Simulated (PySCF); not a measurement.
Gas-phase reaction: WO₂Cl₂ + O₂ + 2 H ⇌ WO₂(OH)₂ + 2 Cl

Computed with PySCF and rigid-rotor harmonic-oscillator thermochemistry at 1 bar. † marks an energy on the PBE0/def2-TZVP geometry and frequencies. CCSD(T) freezes the core. Open shells (unrestricted): O₂ (multiplicity 3), H (multiplicity 2), Cl (multiplicity 2, electronic degeneracy 6); the rest are closed-shell singlets. Spin-orbit splitting is ignored; it lowers the true energy and changes the entropy of Cl. B3LYP is the form with VWN-RPA correlation. W: scalar-relativistic def2 core potential, no spin-orbit coupling. No R ln 2 is added for the mirror-image form of WO₂(OH)₂. CCSD(T) isn't extrapolated to the basis-set limit; its ΔH°(298 K) is -426.8 kJ in def2-SVP and -452.8 kJ in def2-TZVPP. The harmonic model lacks anharmonicity and excited electronic states, which grow with temperature; levels with a mode under 35 cm⁻¹ are left out. Soft modes under 120 cm⁻¹ make the harmonic entropy rough for WO₂Cl₂. Warning, large T1 diagnostic: WO₂(OH)₂, WO₂Cl₂ (CCSD(T)/def2-TZVPP†).

ΔH° and ΔS° at 298 K: B3LYP/def2-TZVP† -436 kJ, -104 J/K; CCSD(T)/def2-TZVPP† -453 kJ, -104 J/K; M06-2X/def2-TZVP† -435 kJ, -104 J/K.

Task: With the heat capacities included, give log10 K (1 bar) at 800, 1000, 1200, 1400, 1600 K from B3LYP/def2-TZVP†, CCSD(T)/def2-TZVPP†, M06-2X/def2-TZVP†.

Result: 
```tsv
T (K)	B3LYP/def2-TZVP†	CCSD(T)/def2-TZVPP†	M06-2X/def2-TZVP†
800	22.8	24.0	22.8
1000	17.1	18.0	17.1
1200	13.3	14.1	13.3
1400	10.6	11.2	10.6
1600	8.5	9.1	8.5
```
